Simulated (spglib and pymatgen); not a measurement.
Space group Imma (No. 74); a = 5.2510 Å, b = 7.9361 Å, c = 9.1465 Å, α = β = γ = 90.00°

```tsv
atom	site	symmetry	x	y	z
K	4e	mm2	0.0000	0.2500	0.0492
Hg	8h	m..	0.0000	0.0534	0.6629
```

Question: Expand the sites to the full conventional cell.

Answer: 12 atoms, in fractional coordinates:

| atom | x | y | z |
|---|---|---|---|
| K | 0.0000 | 0.2500 | 0.0492 |
| K | 0.0000 | 0.7500 | 0.9508 |
| K | 0.5000 | 0.2500 | 0.4508 |
| K | 0.5000 | 0.7500 | 0.5492 |
| Hg | 0.0000 | 0.0534 | 0.6629 |
| Hg | 0.0000 | 0.4466 | 0.6629 |
| Hg | 0.0000 | 0.5534 | 0.3371 |
| Hg | 0.0000 | 0.9466 | 0.3371 |
| Hg | 0.5000 | 0.0534 | 0.8371 |
| Hg | 0.5000 | 0.4466 | 0.8371 |
| Hg | 0.5000 | 0.5534 | 0.1629 |
| Hg | 0.5000 | 0.9466 | 0.1629 |

Coordinates from mp-30717 of the Materials Project (computed, not measured). Worked out with spglib and pymatgen to 0.01 Å.
